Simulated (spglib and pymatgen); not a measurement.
Sc$_{6}$FeTe$_{2}$ in P-62m

Space group P-62m (No. 189); a = b = 7.732 Å, c = 3.848 Å, α = β = 90.00°, γ = 120.00°

```tsv
atom	site	symmetry	x	y	z
Sc	3g	m2m	0.7637	0.7637	0.5000
Sc	3f	m2m	0.0000	0.6100	0.0000
Fe	1a	-62m	0.0000	0.0000	0.0000
Te	2d	-6..	0.3333	0.6667	0.5000
```

Expand the sites to the full conventional cell.

9 atoms, in fractional coordinates:

| atom | x | y | z |
|---|---|---|---|
| Sc | 0.0000 | 0.2363 | 0.5000 |
| Sc | 0.2363 | 0.0000 | 0.5000 |
| Sc | 0.7637 | 0.7637 | 0.5000 |
| Sc | 0.0000 | 0.6100 | 0.0000 |
| Sc | 0.3900 | 0.3900 | 0.0000 |
| Sc | 0.6100 | 0.0000 | 0.0000 |
| Fe | 0.0000 | 0.0000 | 0.0000 |
| Te | 0.3333 | 0.6667 | 0.5000 |
| Te | 0.6667 | 0.3333 | 0.5000 |

Coordinates from mp-10445 of the Materials Project (computed, not measured). (spglib and pymatgen; tolerance 0.01 Å.)
